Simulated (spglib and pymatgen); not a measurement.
```
CeIn3
1.0
    4.69490     0.00000     0.00000
    0.00000     4.69490     0.00000
    0.00000     0.00000     4.69490
Ce In
1 3
Cartesian
  0.00000   0.00000   0.00000
  2.34745   0.00000   2.34745
  0.00000   2.34745   2.34745
  2.34745   2.34745   0.00000
```

**Question.** Give the reciprocal lattice vectors (with 2π) and the volume of the Brillouin zone.

**Answer.** rows in 1/Å:
```
1.3383  0.0000  0.0000
0.0000  1.3383  0.0000
0.0000  0.0000  1.3383
```

Zone volume 2.397 Å⁻³.

**Question.** Reduce the Γ-centred 5×5×5 Monkhorst–Pack mesh by symmetry and time reversal: how many points are left?

**Answer.** 10 of 125.

The structure is the DFT-relaxed one (GGA, GGA+U or r2SCAN) of Materials Project entry mp-20369. (spglib and pymatgen; tolerance 0.01 Å.)
